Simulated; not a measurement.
Output of an unnamed-code run (abridged):

```
WARN basis.ecutwfc = 420 eV, the default
WARN dft: RAYON_NUM_THREADS=1 ignored (pool sized by the plan → 1); use --threads N
Pseudopotentials: kind: paw
Pseudopotential: Lu, paw, valence charge 25
Pseudopotential: H, paw, valence charge 1
Crystal: 3 atoms, lattice volume = 31.048 Å³
Basis set: ecut = 420 eV, 609 PW (Γ)
Bands: 18, of which v1, the nominal top of the filled ones, is band 14 counted from 1 (13 counted from 0)
Symmetry: 1 space group operations
Space group: P1 (ITA 1), of the structure as read, at distance tolerance 3.1e-5 Å
k-points: 260 of 512 (time reversal used)
PAW frozen core: Lu, regenerated for the run's functional, and the local potential with it
Initial density: superposition of atomic densities (chi_scale 0.1, normalization cell, long waves kept (reshape's long-wave potential 0.00 eV rms))
Initial wavefunctions: pseudopotential atomic-orbital guess
Eigensolver: davidson
Functional: x = slater, c = lda
SCF iter   1: F=—  HF=-14527.576040 eV  |F-HF|=—  |Δ(HF+E_count)|=         —  Δρ=8.63e-2  dr2=1.91e0  ethr=3.10e-3  ⟨swp⟩=5.1  Hψ=27492  notcnv=0
all-band conjugate gradients solve this SCF's bands
preconditioner: auto → Kerker (q_TF=auto, 2.666 Å⁻¹)
SCF iter   2: F=—  HF=-14527.111978 eV  |F-HF|=—  |Δ(HF+E_count)|=   4.64e-1  Δρ=3.80e-2  dr2=4.43e-1  ethr=3.10e-3  ⟨swp⟩=3.2  Hψ=12874  notcnv=0  defer=55
SCF iter   3: F=—  HF=-14526.948862 eV  |F-HF|=—  |Δ(HF+E_count)|=   1.63e-1  Δρ=2.58e-2  dr2=2.21e-1  ethr=1.64e-3  ⟨swp⟩=3.3  Hψ=11602  notcnv=0  defer=55
SCF iter   4: F=—  HF=-14526.851739 eV  |F-HF|=—  |Δ(HF+E_count)|=   9.71e-2  Δρ=7.98e-3  dr2=1.15e-2  ethr=8.18e-4  ⟨swp⟩=3.0  Hψ=12327  notcnv=0  defer=56
SCF iter   5: F=—  HF=-14526.858964 eV  |F-HF|=—  |Δ(HF+E_count)|=   7.22e-3  Δρ=3.43e-3  dr2=2.70e-3  ethr=4.28e-5  ⟨swp⟩=3.5  Hψ=13727  notcnv=0  defer=56
SCF iter   6: F=—  HF=-14526.857309 eV  |F-HF|=—  |Δ(HF+E_count)|=   1.65e-3  Δρ=6.61e-4  dr2=9.28e-5  ethr=1.00e-5  ⟨swp⟩=2.9  Hψ=10307  notcnv=0  defer=56
SCF iter   7: F=—  HF=-14526.857392 eV  |F-HF|=—  |Δ(HF+E_count)|=   8.25e-5  Δρ=3.35e-4  dr2=2.52e-5  ethr=3.44e-7  ⟨swp⟩=3.5  Hψ=11223  notcnv=0  defer=56
SCF iter   8: F=—  HF=-14526.857388 eV  |F-HF|=—  |Δ(HF+E_count)|=   3.73e-6  Δρ=5.47e-5  dr2=1.03e-6  ethr=9.32e-8  ⟨swp⟩=2.1  Hψ=7594  notcnv=0  defer=56
SCF iter   9: F=-14526.857388 eV  HF=-14526.857388 eV  |F-HF|=3.50e-8  |Δ(HF+E_count)|=   1.43e-8  Δρ=1.81e-5  dr2=8.14e-8  ethr=3.70e-10  ⟨swp⟩=9.7  Hψ=37558  notcnv=0
SCF 1 converged in 9 iterations: F = -14526.857388 eV  dr2 = 8.14e-8
SCF converged after 9 iterations
Free energy (F): -14526.857388 eV
Harris-Foulkes:  -14526.857388 eV  (|F-HF|=3.50e-8)
Internal energy: -14526.840776 eV  (E = F + TS)
E sigma→0 (E₀):  -14526.849082 eV
Entropy (-TS):   -0.016612 eV (-5.537 meV/atom)
Fermi energy:    13.321300 eV
--- Per-component energies (eV) ---
  E_band       = -2.805212
  E_kinetic    = 449.455642
  E_local      = -6856.579248  (includes V_loc(G=0)·N_el)
  E_nonlocal   = 690.412362
  E_hartree    = 2861.200220
  E_xc         = -225.758962
  E_vxc        = -277.993138  (∫ρ·V_xc dr)
  E_paw        = -7182.219053  (= ΣΔE_a)
  E_vpaw       = 269.525785  (= ΣTr[D̂ρ^β])
  E_aug_tail   = -0.001806  (compensation charges beyond the density's cutoff)
  E_ewald      = -4265.668201
  E_core_change = 2.318270  (= ΣΔE_core)
  E_smearing   = -0.016612  (= −TS)
  E_closure    = 0.000000  (closes the sum)
  Σ components = -14526.857388   (vs F -14526.857388, Δ=0.00e0)
--- Forces (eV/Å), atoms counted from 1 ---
  atom   1  Lu     0.88511891    -0.55230487    -0.00632187
  atom   2  H     -0.15147346     0.50781182     0.11863481
  atom   3  H     -0.73361015     0.04447329    -0.11231215
  max |Σ_I F_I| component: 3.53e-5 eV/Å
--- Stress (GPa, compression-positive) ---
       -3.780940       0.363568       1.604217
        0.363568      -3.292219       2.118819
        1.604218       2.118819      -2.891600
  P = ⅓ Tr σ = -3.3216 GPa (-33.216 kbar)
  The stress holds the Pulay correction. Without it, at fixed plane waves, as pw.x and ABINIT print it: P = -3.4600 GPa
--- Band table (eV; the first three rows and the last of 260) ---
  k-point 0: bands = ["-42.7286", "-13.2395", "-13.2365", "-13.2299", "3.9748", "8.1122", "8.4331", "8.4343", "8.4360", "8.5034", "8.5103", "8.5120", "12.5199", "14.6042", "14.7062", "15.3648", "17.5112", "17.5328"]
  k-point 1: bands = ["-42.7250", "-13.3112", "-13.2484", "-13.2392", "4.3371", "8.1094", "8.4327", "8.4405", "8.4410", "8.4913", "8.4981", "8.5118", "11.5596", "14.7161", "14.8307", "16.8607", "17.2971", "17.3243"]
  k-point 2: bands = ["-42.7163", "-13.4854", "-13.2705", "-13.2614", "5.2635", "8.1068", "8.4318", "8.4513", "8.4521", "8.4707", "8.4763", "8.5127", "10.3423", "14.8827", "15.0649", "17.3229", "17.3488", "18.6786"]
  k-point 259: bands = ["-42.7033", "-13.7361", "-13.3038", "-13.2985", "6.9758", "8.1422", "8.4266", "8.4324", "8.4599", "8.4927", "8.4945", "8.5063", "9.2925", "14.7433", "14.7993", "18.8305", "19.1072", "19.3245"]
```

The structure:

```xyz
3
Lattice="0.0000 2.4946 2.4946 2.4946 0.0000 2.4946 2.4946 2.4946 0.0000" Properties=species:S:1:pos:R:3 pbc="T T T"
Lu    -0.0964     0.0659     0.0025
H      1.2405     1.1720     1.1987
H      3.8451     3.7512     3.7879
```

Problem. Reconstruct the input of this run.

Solution. Other spellings and defaults could give the same log, and not every line can be read from it. The input that was run (DFT, LDA (PW92), plane waves, PAW files made with PBE):

Input for the unnamed code:
```yaml
# LuH2
crystal:
  lattice:
    - [0.00000000, 2.49459500, 2.49459500]
    - [2.49459500, 0.00000000, 2.49459500]
    - [2.49459500, 2.49459500, 0.00000000]
  atoms:
    - { symbol: Lu, position: [0.03305800, -0.03203800, -0.00662300] }
    - { symbol: H, position: [0.22653600, 0.25399100, 0.24328200] }
    - { symbol: H, position: [0.74040700, 0.77804700, 0.76334100] }
kpoints:
  mp_grid: { grid: [8, 8, 8] }
hamiltonian:
  xc: lda
  pseudopotentials: { paw: { folder: ./paw }, kind: paw }
scf:
  occupations: { method: gaussian, width: 0.2 eV }
output:
  forces: true
  eigenvalues: true
  stress: true
```

The starting cell comes from a database of computed structures (which also holds hypothetical and non-ambient phases and stackings), without a prior relaxation at this level. Its atoms were displaced at random from the sites of space group no. 225. Spin-orbit coupling is off. With a pressure of about -3 GPa the cell is away from its equilibrium volume at this level. Forces in this geometry exceed 1 eV/Å. The unnamed code's pressure includes its estimate of the finite-basis (Pulay) stress.

The unnamed code is a quantum-chemistry and plane-wave program.
